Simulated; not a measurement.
## Unnamed-code run on a (111) slab of V (cut from a parent of space group no. 229; 6 atoms in the cell): self-consistent single point

Level of theory: PBE (plane waves, PAW; the unnamed code).

This input was run:

Input for the unnamed code:
```yaml
# V
crystal:
  lattice:
    - [4.21775100, 0.00000000, 0.00000000]
    - [2.10887500, 3.65267900, 0.00000000]
    - [0.00000000, 0.00000000, 20.30470000]
  atoms:
    - { symbol: V, position: [0.75114600, 0.73712600, 0.43276600] }
    - { symbol: V, position: [0.41118100, 0.41560900, 0.39125300] }
    - { symbol: V, position: [0.39526300, 0.43178800, 0.52262800] }
    - { symbol: V, position: [0.09137500, 0.08588600, 0.47860000] }
    - { symbol: V, position: [0.09749700, 0.07738300, 0.60928000] }
    - { symbol: V, position: [0.75353800, 0.75220900, 0.56547300] }
kpoints:
  mp_grid: { grid: [5, 5, 1] }
hamiltonian:
  xc: pbe
  pseudopotentials: { kind: paw }
scf:
  occupations: { method: cold, width: 0.0073 Ry }
output:
  forces: true
  eigenvalues: true
  stress: true
```

Output (repeated stretches shortened):

```
WARN basis.ecutwfc = 420 eV, the default
WARN dft: RAYON_NUM_THREADS=1 ignored (pool sized by the plan → 1); use --threads N
Pseudopotentials: kind: paw
Pseudopotential: V, paw, valence charge 13
Crystal: 6 atoms, lattice volume = 312.816 Å³
Basis set: ecut = 420 eV, 6037 PW (Γ), exchange–correlation on 60×60×288 points (8 copies of the dense FFT grid, shifted against one another)
Bands: 47, of which v1, the nominal top of the filled ones, is band 39 counted from 1 (38 counted from 0)
Symmetry: 1 space group operations
Space group: P1 (ITA 1), of the structure as read, at distance tolerance 6.8e-5 Å
k-points: 13 of 25 (time reversal used)
Initial density: superposition of atomic densities (neutral atoms: chi_scale 0, normalization atom), corrected by the library's trained network
Initial wavefunctions: pseudopotential atomic-orbital guess
Eigensolver: davidson
Functional: x = pbe(κ = 0.804, μ = 0.2195149727645171), c = pbe(β = 0.06672455060314922)
SCF iter   1: F=—  HF=-17468.470517 eV  |F-HF|=—  |Δ(HF+E_count)|=         —  Δρ=6.78e-3  dr2=2.09e-1  ethr=1.77e-3  ⟨swp⟩=8.8  Hψ=2566  notcnv=0
all-band conjugate gradients solve this SCF's bands
preconditioner: auto → LDOS
SCF iter   2: F=—  HF=-17468.480486 eV  |F-HF|=—  |Δ(HF+E_count)|=   9.97e-3  S|Δr|=    0.00e0  Δρ=8.07e-3  dr2=2.78e-1  ethr=2.68e-4  ⟨swp⟩=2.0  Hψ=995  notcnv=0  defer=18
SCF iter   3: F=—  HF=-17468.459091 eV  |F-HF|=—  |Δ(HF+E_count)|=   2.14e-2  S|Δr|=    0.00e0  Δρ=1.76e-3  dr2=1.27e-2  ethr=2.68e-4  ⟨swp⟩=2.0  Hψ=835  notcnv=0  defer=18
SCF iter   4: F=—  HF=-17468.458717 eV  |F-HF|=—  |Δ(HF+E_count)|=   3.74e-4  S|Δr|=    0.00e0  Δρ=4.37e-4  dr2=1.14e-3  ethr=1.63e-5  ⟨swp⟩=2.0  Hψ=773  notcnv=0  defer=18
SCF iter   5: F=—  HF=-17468.458722 eV  |F-HF|=—  |Δ(HF+E_count)|=   5.37e-6  S|Δr|=    0.00e0  Δρ=1.40e-4  dr2=7.29e-5  ethr=1.47e-6  ⟨swp⟩=2.0  Hψ=790  notcnv=0  defer=18
SCF iter   6: F=—  HF=-17468.458509 eV  |F-HF|=—  |Δ(HF+E_count)|=   2.13e-4  S|Δr|=    0.00e0  Δρ=1.01e-4  dr2=4.59e-5  ethr=9.34e-8  ⟨swp⟩=3.0  Hψ=876  notcnv=0  defer=11
SCF iter   7: F=—  HF=-17468.458512 eV  |F-HF|=—  |Δ(HF+E_count)|=   2.53e-6  S|Δr|=    0.00e0  Δρ=2.90e-5  dr2=4.54e-6  ethr=5.89e-8  ⟨swp⟩=1.9  Hψ=676  notcnv=0  defer=11
SCF iter   8: F=—  HF=-17468.458513 eV  |F-HF|=—  |Δ(HF+E_count)|=   1.12e-6  S|Δr|=    0.00e0  Δρ=1.33e-5  dr2=8.10e-7  ethr=5.82e-9  ⟨swp⟩=2.0  Hψ=791  notcnv=0  defer=11
SCF iter   9: F=—  HF=-17468.458513 eV  |F-HF|=—  |Δ(HF+E_count)|=   1.98e-7  S|Δr|=    0.00e0  Δρ=5.62e-6  dr2=1.50e-7  ethr=1.04e-9  ⟨swp⟩=2.0  Hψ=775  notcnv=0  defer=11
SCF iter  10: F=-17468.458513 eV  HF=-17468.458513 eV  |F-HF|=1.59e-8  |Δ(HF+E_count)|=   1.49e-8  S|Δr|=    0.00e0  Δρ=1.17e-6  dr2=5.16e-9  ethr=1.28e-10  ⟨swp⟩=15.5  Hψ=2437  notcnv=0
SCF 1 converged in 10 iterations: F = -17468.458513 eV  dr2 = 5.16e-9
SCF converged after 10 iterations
Stability not checked (fill_not_monotonic)
Free energy (F): -17468.458513 eV
Harris-Foulkes:  -17468.458513 eV  (|F-HF|=1.59e-8)
Internal energy: -17468.477563 eV  (E = F + TS)
E sigma→0 (E₀):  -17468.464863 eV
Entropy (-TS):   0.019050 eV (3.175 meV/atom)
Fermi energy:    1.849692 eV
Step filling:    the computed levels leave a gap of 0.0578 eV = 0.6 smearing widths
--- Per-component energies (eV) ---
  E_band       = -2019.690696
  E_kinetic    = 2001.020614
  E_local      = -71356.020734  (includes V_loc(G=0)·N_el)
  E_nonlocal   = -263.574518
  E_hartree    = 34884.331266
  E_xc         = -772.081019
  E_vxc        = -977.789817  (∫ρ·V_xc dr)
  E_paw        = -6679.710847  (= ΣΔE_a)
  E_vpaw       = -1191.997534  (= ΣTr[D̂ρ^β])
  E_aug_tail   = 0.001600  (compensation charges beyond the density's cutoff)
  E_ewald      = 24717.556075
  E_smearing   = 0.019050  (= −TS)
  E_closure    = -0.000000  (closes the sum)
  Σ components = -17468.458513   (vs F -17468.458513, Δ=0.00e0)
--- Forces (eV/Å), atoms counted from 1 ---
  atom   1  V      0.14757241     0.34774864     1.10383192
  atom   2  V     -0.01191540    -0.05038584     1.28105976
  atom   3  V      0.51104035    -0.31632814     0.29681426
  atom   4  V     -0.43655560    -0.03691901    -0.55056867
  atom   5  V     -0.02603143     0.08491047    -1.37518182
  atom   6  V     -0.18411319    -0.02902629    -0.75599377
  max |Σ_I F_I| component: 3.83e-5 eV/Å
--- Stress (GPa, compression-positive) ---
       -4.576451       0.142106      -0.027233
        0.142106      -4.480656      -0.175637
       -0.027233      -0.175637      -4.105226
  P = ⅓ Tr σ = -4.3874 GPa (-43.874 kbar)
  The stress holds the Pulay correction. Without it, at fixed plane waves, as pw.x and ABINIT print it: P = -4.4059 GPa
--- Band table (eV; the first three rows and the last of 13) ---
  k-point 0: bands = ["-62.1511", "-62.1285", "-62.0523", "-61.9331", "-61.6979", "-61.6730", "-36.2331", "-36.1899", "-36.0915", "-36.0320", "-36.0039", "-35.9777", "-35.9708", "-35.9514", "-35.8353", "-35.8151", "-35.7712", "-35.7353", "-35.7030", [...]
  k-point 1: bands = ["-62.1440", "-62.1246", "-62.0433", "-61.9409", "-61.7044", "-61.6793", "-36.2504", "-36.2031", "-36.1366", "-36.0733", "-35.9973", "-35.9737", "-35.9413", "-35.9345", "-35.8655", "-35.7991", "-35.7606", "-35.7119", "-35.6362", [...]
  k-point 2: bands = ["-62.1343", "-62.1178", "-62.0187", "-61.9611", "-61.7156", "-61.6897", "-36.2805", "-36.2301", "-36.1869", "-36.0511", "-36.0217", "-35.9744", "-35.9516", "-35.9062", "-35.8597", "-35.7956", "-35.7242", "-35.6867", "-35.6014", [...]
  k-point 12: bands = ["-62.1320", "-62.1146", "-62.0201", "-61.9542", "-61.7220", "-61.6948", "-36.2896", "-36.2444", "-36.1682", "-36.0412", "-36.0136", "-35.9942", "-35.9510", "-35.9137", "-35.9036", "-35.7802", "-35.7455", "-35.6497", [...]
```

The run converged in 10 iterations.

The starting cell comes from a database of computed structures (which also holds hypothetical and non-ambient phases and stackings), without a prior relaxation at this level. The slab is cut from that crystal, and its faces are unrelaxed. Its atoms were displaced at random. Spin polarisation is off. Forces in this geometry exceed 1 eV/Å.
